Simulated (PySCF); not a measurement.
Gas-phase reaction: ZrCl₄.H₂O + O₃ = ZrCl₄ + 2 HO₂

Method: PySCF energies (xtb for GFN2) plus ideal-gas RRHO corrections (1 bar). † marks an energy on the PBE0/def2-TZVP geometry and frequencies; other levels use their own. Open shells (unrestricted): HO₂ (multiplicity 2); the rest are closed-shell singlets. GFN2 has no spin-polarisation term. Zr: scalar-relativistic def2 core potential, no spin-orbit coupling. Adducts (ZrCl₄.H₂O) have no counterpoise correction, and HF, PBE, BLYP, B3LYP and PBE0 lack dispersion. ZrCl₄.H₂O: computed as isolated molecules; such fragments, hydroxides, amides, oligomers or adducts are transient or little studied in the gas. Strong static correlation: O₃.

| level | ΔH°(298 K), kJ |
|---|---|
| GFN2-xTB | ? |
| HF/def2-TZVP† | ? |
| M06-2X/def2-TZVP† | 120 |
| PBE/def2-SVP | 185 |
| PBE/def2-TZVP† | 162 |
| PBE0/def2-QZVP† | ? |
| PBE0/def2-SVP† | 127 |
| r2SCAN/def2-TZVP† | 144 |
| ωB97M-V/def2-TZVP† | ? |
| ωB97X-V/def2-TZVP† | 117 |

Task: Fill in the missing entries.

Result: 
- GFN2-xTB, ΔH°(298 K), kJ: 363
- HF/def2-TZVP†, ΔH°(298 K), kJ: -123
- PBE0/def2-QZVP†, ΔH°(298 K), kJ: 112
- ωB97M-V/def2-TZVP†, ΔH°(298 K), kJ: 128
